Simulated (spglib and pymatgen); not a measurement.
Film: Ba(NiAs)2, I4/mmm (No. 139), a = b = 4.1040 Å, c = 11.9690 Å, α = β = γ = 90.00°.

Substrate: Ge, Fd-3m, origin choice 1 (No. 227), a = b = c = 5.6749 Å, α = β = γ = 90.00°; face (110).

Problem. Find a small coincidence cell for low-index faces of Ba(NiAs)2 on Ge (110), and its misfit.

Solution. One answer among several that fit: lattice matching after Zur and McGill, cells up to 250 Å², about 3 % in length and 1 % in angle, strain as put on the film; geometry alone, chemistry at the interface ignored.

```csv
film face,film meshes,substrate meshes,area (Å²),side 1 (Å),side 2 (Å),angle (°),strain 1 (%),strain 2 (%)
(001),7,5,113.9,4.01,28.37,90.0,-2.2,-1.2
(100),none,–,–,–,–,–,–,–
(110),2,3,68.3,5.67,12.04,90.0,-2.2,+0.6
(101),8,9,204.9,4.01,51.07,90.0,-2.2,+0.9
```

Ge: Coordinates from mp-32 of the Materials Project (computed, not measured).

Structure: Materials Project mp-568280, relaxed with DFT. (spglib and pymatgen; tolerance 0.01 Å.)
